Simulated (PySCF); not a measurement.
Br₃Si, SMILES Br[Si](Br)Br, multiplicity 2.

The structure is a stationary point at B3LYP-D3(BJ)/def2-SVP. The isomer is the one that the SMILES or the coordinates give; other isomers of the formula were not compared.

Computed with B3LYP-D3(BJ)/def2-SVP run with PySCF.

Frequencies are harmonic and unscaled.

Modes within 1.5 cm⁻¹ of each other (mostly degenerate sets) share a row, with their intensities summed.

```json
[
 {"mode": "1–2", "ν (cm⁻¹)": "97", "IR (km/mol)": "0.6", "moving atoms (share of kinetic energy)": "Br 94 %"},
 {"mode": "3", "ν (cm⁻¹)": "153", "IR (km/mol)": "0.9", "moving atoms (share of kinetic energy)": "Br 78 %, Si 22 %"},
 {"mode": "4", "ν (cm⁻¹)": "333", "IR (km/mol)": "11.8", "moving atoms (share of kinetic energy)": "Si 68 %, Br 32 %"},
 {"mode": "5–6", "ν (cm⁻¹)": "455", "IR (km/mol)": "260.7", "moving atoms (share of kinetic energy)": "Si 81 %, Br 19 %"}
]
```
